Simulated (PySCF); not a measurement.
GeH8N2Si, SMILES N[SiH2][NH][GeH3]. Atoms are numbered in the order given.

```xyz
12

Si     1.6646     0.2580    -0.3501
N      2.8068     0.4527     0.9304
N      0.2330    -0.4960     0.2716
Ge    -1.5280    -0.1352    -0.1180
H      2.4227    -0.5310    -1.3742
H      1.1497     1.5013    -1.0130
H      2.6044     1.0389     1.7343
H      3.8018     0.4312     0.7323
H      0.3796    -1.3410     0.8223
H     -2.3616    -0.3966     1.1486
H     -2.0721    -1.0231    -1.2560
H     -1.6113     1.3385    -0.5319
```

The structure is a stationary point at r2SCAN-D4/def2-SVP. This is a generated structure with no PubChem entry under its InChIKey; it may be hypothetical. The values are those of a single conformer.

The numbers are results of PySCF with HF/pcSseg-1, not measurements.

GIAO shieldings, no solvent; atoms listed in one row are averaged. δ = σ(ref) − σ: ²⁹Si against TMS (σ = 393.8 ppm); ¹⁵N against NH3 (σ = 267.3 ppm); ⁷³Ge against GeH4 (σ = 1776.1 ppm); ¹H against TMS (σ = 31.99 ppm), references at their B3LYP-D3(BJ)/def2-TZVP geometries, non-relativistic.

```tsv
nucleus	atoms	count	δ (ppm)
²⁹Si	Si1	1	-36.8
¹⁵N	N2	1	17.3
¹⁵N	N3	1	-0.5
⁷³Ge	Ge4	1	144.0
¹H	H10, H11, H12	3	4.58
¹H	H5, H6	2	4.52
¹H	H8	1	0.98
¹H	H7	1	0.88
¹H	H9	1	-0.23
```
